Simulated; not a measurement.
Output of an unnamed-code run (abridged):

```
WARN basis.ecutwfc = 420 eV, the default
WARN dft: RAYON_NUM_THREADS=1 ignored (pool sized by the plan → 1); use --threads N
Pseudopotentials: kind: paw
Pseudopotential: Os, paw, valence charge 16
Pseudopotential: Pd, paw, valence charge 18
Crystal: 8 atoms, lattice volume = 321.780 Å³
Basis set: ecut = 420 eV, 6297 PW (Γ), exchange–correlation on 64×90×200 points (8 copies of the dense FFT grid, shifted against one another)
Bands: 80, of which v1, the nominal top of the filled ones, is band 66 counted from 1 (65 counted from 0)
Symmetry: 1 space group operations
Space group: P1 (ITA 1), of the structure as read, at distance tolerance 6.9e-5 Å
k-points: 14 of 24 (time reversal used)
Initial density: superposition of atomic densities (neutral atoms: chi_scale 0, normalization atom), corrected by the library's trained network
Initial wavefunctions: pseudopotential atomic-orbital guess
Eigensolver: davidson
Functional: x = pbe(κ = 0.804, μ = 0.2195149727645171), c = pbe(β = 0.06672455060314922)
SCF iter   1: F=—  HF=-82235.866074 eV  |F-HF|=—  |Δ(HF+E_count)|=         —  Δρ=1.62e-2  dr2=5.77e0  ethr=1.77e-3  ⟨swp⟩=6.6  Hψ=4105  notcnv=0  defer=1
all-band conjugate gradients solve this SCF's bands
preconditioner: auto → LDOS
SCF iter   2: F=—  HF=-82235.762104 eV  |F-HF|=—  |Δ(HF+E_count)|=   1.04e-1  Δρ=8.30e-3  dr2=5.03e-1  ethr=1.77e-3  ⟨swp⟩=2.0  Hψ=1386  notcnv=0  defer=6
SCF iter   3: F=—  HF=-82235.747078 eV  |F-HF|=—  |Δ(HF+E_count)|=   1.50e-2  Δρ=4.67e-3  dr2=2.11e-1  ethr=3.81e-4  ⟨swp⟩=2.1  Hψ=1381  notcnv=0  defer=8
SCF iter   4: F=—  HF=-82235.741565 eV  |F-HF|=—  |Δ(HF+E_count)|=   5.51e-3  Δρ=2.18e-3  dr2=6.85e-2  ethr=1.60e-4  ⟨swp⟩=1.7  Hψ=1176  notcnv=0  defer=8
SCF iter   5: F=—  HF=-82235.739234 eV  |F-HF|=—  |Δ(HF+E_count)|=   2.33e-3  Δρ=6.73e-4  dr2=4.52e-3  ethr=5.19e-5  ⟨swp⟩=1.4  Hψ=1159  notcnv=0  defer=8
SCF iter   6: F=—  HF=-82235.739207 eV  |F-HF|=—  |Δ(HF+E_count)|=   2.69e-5  Δρ=2.89e-4  dr2=6.86e-4  ethr=3.43e-6  ⟨swp⟩=1.9  Hψ=1358  notcnv=0  defer=8
SCF iter   7: F=—  HF=-82235.739201 eV  |F-HF|=—  |Δ(HF+E_count)|=   5.81e-6  Δρ=1.21e-4  dr2=1.62e-4  ethr=5.19e-7  ⟨swp⟩=1.4  Hψ=1141  notcnv=0  defer=8
SCF iter   8: F=—  HF=-82235.739192 eV  |F-HF|=—  |Δ(HF+E_count)|=   9.46e-6  Δρ=6.66e-5  dr2=3.75e-5  ethr=1.23e-7  ⟨swp⟩=1.8  Hψ=1289  notcnv=0  defer=8
SCF iter   9: F=—  HF=-82235.739288 eV  |F-HF|=—  |Δ(HF+E_count)|=   9.62e-5  Δρ=2.38e-5  dr2=4.50e-6  ethr=2.84e-8  ⟨swp⟩=1.5  Hψ=1176  notcnv=0  defer=8
SCF iter  10: F=—  HF=-82235.739287 eV  |F-HF|=—  |Δ(HF+E_count)|=   5.04e-7  Δρ=1.34e-5  dr2=1.23e-6  ethr=3.41e-9  ⟨swp⟩=2.0  Hψ=1876  notcnv=0  defer=8
SCF iter  11: F=—  HF=-82235.739287 eV  |F-HF|=—  |Δ(HF+E_count)|=   1.52e-7  Δρ=4.50e-6  dr2=1.93e-7  ethr=9.32e-10  ⟨swp⟩=2.0  Hψ=1833  notcnv=0  defer=8
SCF iter  12: F=-82235.739287 eV  HF=-82235.739287 eV  |F-HF|=1.91e-8  |Δ(HF+E_count)|=   1.17e-7  Δρ=1.55e-6  dr2=2.25e-8  ethr=7.58e-11  ⟨swp⟩=9.1  Hψ=3855  notcnv=0
SCF 1 converged in 12 iterations: F = -82235.739287 eV  dr2 = 2.25e-8
SCF converged after 12 iterations
Free energy (F): -82235.739287 eV
Harris-Foulkes:  -82235.739287 eV  (|F-HF|=1.91e-8)
Internal energy: -82235.548098 eV  (E = F + TS)
E sigma→0 (E₀):  -82235.643693 eV
Entropy (-TS):   -0.191189 eV (-23.899 meV/atom)
Fermi energy:    5.445450 eV
--- Per-component energies (eV) ---
  E_band       = -3042.463388
  E_kinetic    = 4353.416095
  E_local      = -68992.076000  (includes V_loc(G=0)·N_el)
  E_nonlocal   = 417.380781
  E_hartree    = 32586.108998
  E_xc         = -1905.761799
  E_vxc        = -2083.759115  (∫ρ·V_xc dr)
  E_paw        = -61566.417110  (= ΣΔE_a)
  E_vpaw       = -1909.653965  (= ΣTr[D̂ρ^β])
  E_aug_tail   = 0.000010  (compensation charges beyond the density's cutoff)
  E_ewald      = 12871.800927
  E_smearing   = -0.191189  (= −TS)
  E_closure    = 0.000000  (closes the sum)
  Σ components = -82235.739287   (vs F -82235.739287, Δ=0.00e0)
--- Forces (eV/Å), atoms counted from 1 ---
  atom   1  Os    -0.06328250    -0.06274057    -4.53077203
  atom   2  Os     0.00161825    -0.07792021     0.61643484
  atom   3  Os     0.30613915     0.17135988     0.50447810
  atom   4  Os    -0.50834139    -0.04355084    -1.18942844
  atom   5  Os     0.14404191     0.12235655     3.20383337
  atom   6  Os     0.11065791    -0.02612363     3.20275604
  atom   7  Pd    -0.06924905    -0.00316563    -0.92577080
  atom   8  Pd     0.07840922    -0.08021680    -0.88159337
  max |Σ_I F_I| component: 6.23e-5 eV/Å
--- Stress (GPa, compression-positive) ---
      -19.250059      -0.114290      -0.188667
       -0.114290     -19.567967      -0.113647
       -0.188667      -0.113647     -13.278953
  P = ⅓ Tr σ = -17.3657 GPa (-173.657 kbar)
  The stress holds the Pulay correction. Without it, at fixed plane waves, as pw.x and ABINIT print it: P = -17.3867 GPa
--- Band table (eV; the first three rows and the last of 14) ---
  k-point 0: bands = ["-81.0331", "-80.8229", "-80.8185", "-80.4014", "-80.2005", "-80.1875", "-78.9303", "-78.2448", "-44.6577", "-44.6475", "-44.6363", "-44.0305", "-44.0241", "-43.8852", "-40.4352", "-40.4286", "-40.3726", "-40.2593", "-40.2506", [...]
  k-point 1: bands = ["-81.0329", "-80.8226", "-80.8190", "-80.4014", "-80.2003", "-80.1877", "-78.9303", "-78.2448", "-44.6577", "-44.6472", "-44.6366", "-44.0304", "-44.0239", "-43.8855", "-40.4317", "-40.4216", "-40.3835", "-40.2579", "-40.2498", [...]
  k-point 2: bands = ["-81.0326", "-80.8220", "-80.8196", "-80.4015", "-80.2002", "-80.1878", "-78.9304", "-78.2448", "-44.6577", "-44.6469", "-44.6369", "-44.0303", "-44.0238", "-43.8857", "-40.4296", "-40.4091", "-40.3983", "-40.2554", "-40.2482", [...]
  k-point 13: bands = ["-81.0327", "-80.8226", "-80.8190", "-80.4015", "-80.2003", "-80.1877", "-78.9304", "-78.2448", "-44.6573", "-44.6474", "-44.6369", "-44.0302", "-44.0239", "-43.8858", "-40.4274", "-40.4173", "-40.3926", "-40.2609", [...]
```

The structure:

```
CELL_PARAMETERS angstrom
      4.64325     0.00000     0.00000
     -4.64325     4.64325     0.00000
      0.00000     0.00000    14.92500
ATOMIC_POSITIONS crystal
  Os 0.99633 0.49652 0.66472
  Os 0.49938 0.99759 0.55521
  Os 0.50821 0.50340 0.55339
  Os 0.98806 0.99775 0.44787
  Os 0.50023 0.50371 0.33416
  Os 0.49501 0.99629 0.33501
  Pd 0.01102 0.00593 0.66486
  Pd 0.00175 0.49881 0.44477
```

Problem. What input produced this log?

Solution. Other spellings and defaults could give the same log, and not every line can be read from it. The input that was run (DFT, PBE, plane waves, default PAW files):

Input for the unnamed code:
```yaml
# Os3Pd
crystal:
  lattice:
    - [4.643255, 0.000000, 0.000000]
    - [-4.643255, 4.643255, 0.000000]
    - [0.000000, 0.000000, 14.925000]
  atoms:
    - { symbol: Os, position: [0.996335, 0.496525, 0.664721] }
    - { symbol: Os, position: [0.499377, -0.002408, 0.555214] }
    - { symbol: Os, position: [0.508207, 0.503401, 0.553388] }
    - { symbol: Os, position: [-0.011937, -0.002254, 0.447874] }
    - { symbol: Os, position: [0.500231, 0.503710, 0.334160] }
    - { symbol: Os, position: [0.495014, -0.003709, 0.335013] }
    - { symbol: Pd, position: [0.011018, 0.005927, 0.664862] }
    - { symbol: Pd, position: [1.001754, 0.498809, 0.444767] }
kpoints:
  mp_grid: { grid: [6, 4, 1] }
hamiltonian:
  xc: pbe
  pseudopotentials: { kind: paw }
scf:
  occupations: { method: fermi_dirac, width: 0.05 }
output:
  forces: true
  eigenvalues: true
  stress: true
```

The starting cell was generated: these elements placed on a structure prototype, without a prior relaxation; it need not be a known phase or ordering of this composition. The slab is cut from that crystal, and its faces are unrelaxed. Its atoms were displaced at random. Spin-orbit coupling is off. Spin polarisation is off. The two faces of this cut differ, and no dipole correction was used. Forces in this geometry exceed 1 eV/Å.

The unnamed code is a first-principles code.
